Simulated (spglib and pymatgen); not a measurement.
## Ho5Sb2Pd in Pnma

Space group Pnma (No. 62); a = 12.122 Å, b = 8.934 Å, c = 7.927 Å, α = 90.00°, β = 90.00°, γ = 90.00°

```csv
atom,site,symmetry,x,y,z
Ho,4c,.m.,0.2145,0.2500,0.8318
Ho,4c,.m.,0.0009,0.2500,0.5389
Ho,4c,.m.,0.2979,0.2500,0.3622
Ho,8d,1,0.0671,0.0486,0.1818
Sb,8d,1,0.3265,0.0080,0.0655
Pd,4c,.m.,0.0163,0.7500,0.0851
```

Question: Do the factor-group analysis of the Γ-point phonons.

Answer: Point group mmm, 32 atoms in the primitive cell, 96 modes. Γ = 14Ag + 10B1g + 14B2g + 10B3g + 10Au + 14B1u + 10B2u + 14B3u. Acoustic: B1u + B2u + B3u. IR active: 13B1u + 9B2u + 13B3u. Raman active: 14Ag + 10B1g + 14B2g + 10B3g. Silent: 10Au. (Labels as in phonopy's character tables, standard setting.)

Structure: Materials Project mp-1200650, relaxed with DFT. Worked out with spglib and pymatgen to 0.01 Å.
